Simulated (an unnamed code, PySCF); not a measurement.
Gas-phase reaction in SMILES: C1=C[SiH2]CC[SiH2]1 + 7 [H][H] (H2) → 4 C (CH4) + 2 [SiH4] (SiH4)
Structures are relaxed separately at B3LYP-D3(BJ)/def2-TZVP in the unnamed code, one conformer each, not searched for the lowest. Frequencies are from the unnamed code or PySCF.

Property: energy of full hydrogenation (enthalpy at 298 K, with B3LYP-D3(BJ) rigid-rotor harmonic-oscillator terms), in kcal/mol. Valence correlation only, unless marked. Spin-orbit coupling is left out. Non-relativistic unless marked X2C. CBS(X,Y): correlation extrapolated as X^-3; Hartree-Fock from the larger set.

| level | program | energy of full hydrogenation (kcal/mol) |
|---|---|---|
| BLYP-D4/def2-TZVPD | unnamed code + dftd4 | ? |
| revPBE/def2-TZVPD | unnamed code | -80.6 |
| r2SCAN/def2-TZVPD | unnamed code | -79.7 |
| B97M-V/def2-TZVPD | unnamed code | ? |
| B3LYP-D3(BJ)/def2-TZVPD | unnamed code + dftd3 | -79.2 |
| PBE0/STO-3G | unnamed code | -95.6 |
| PBE0-D4/def2-TZVP | unnamed code + dftd4 | -82.1 |
| HSE06-D3(BJ)/def2-TZVPD | unnamed code + dftd3 | ? |
| CAM-B3LYP/def2-TZVPD | unnamed code | -92.7 |
| wB97X-V/def2-TZVPD | unnamed code | ? |
| RPA@PBE/cc-pV(Q+d)Z | unnamed code | -76.6 |
| SCS-MP2/aug-cc-pV(D+d)Z | unnamed code | -84.7 |
| X2C-CCSD(T)/cc-pVTZ-DK | unnamed code | -81.1 |
| CCSD(T)/CBS(cc-pV(T+d)Z,cc-pV(Q+d)Z) | unnamed code | -77.3 |

Complete the blanks.


- BLYP-D4/def2-TZVPD, energy of full hydrogenation (kcal/mol): -70.7
- B97M-V/def2-TZVPD, energy of full hydrogenation (kcal/mol): -87.7
- HSE06-D3(BJ)/def2-TZVPD, energy of full hydrogenation (kcal/mol): -82.7
- wB97X-V/def2-TZVPD, energy of full hydrogenation (kcal/mol): -83.1
